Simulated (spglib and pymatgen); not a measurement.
Space group I4mm (No. 107); a = 3.834 Å, b = 3.834 Å, c = 13.150 Å, α = 90.00°, β = 90.00°, γ = 90.00°

| atom | site | symmetry | x | y | z |
|---|---|---|---|---|---|
| Sr | 2a | 4mm | 0.0000 | 0.0000 | 0.6359 |
| Sr | 2a | 4mm | 0.0000 | 0.0000 | 0.3612 |
| Ni | 2a | 4mm | 0.0000 | 0.0000 | 0.9807 |
| O | 4b | 2mm. | 0.0000 | 0.5000 | 0.0023 |
| O | 2a | 4mm | 0.0000 | 0.0000 | 0.8275 |
| F | 2a | 4mm | 0.0000 | 0.0000 | 0.1725 |

### Question
Generate every atomic position in the conventional cell.

### Answer
14 atoms, in fractional coordinates:

| atom | x | y | z |
|---|---|---|---|
| Sr | 0.0000 | 0.0000 | 0.6359 |
| Sr | 0.5000 | 0.5000 | 0.1359 |
| Sr | 0.0000 | 0.0000 | 0.3612 |
| Sr | 0.5000 | 0.5000 | 0.8612 |
| Ni | 0.0000 | 0.0000 | 0.9807 |
| Ni | 0.5000 | 0.5000 | 0.4807 |
| O | 0.0000 | 0.5000 | 0.0023 |
| O | 0.0000 | 0.5000 | 0.5023 |
| O | 0.5000 | 0.0000 | 0.0023 |
| O | 0.5000 | 0.0000 | 0.5023 |
| O | 0.0000 | 0.0000 | 0.8275 |
| O | 0.5000 | 0.5000 | 0.3275 |
| F | 0.0000 | 0.0000 | 0.1725 |
| F | 0.5000 | 0.5000 | 0.6725 |

Coordinates from mp-1218709 of the Materials Project (computed, not measured). Worked out with spglib and pymatgen to 0.01 Å.
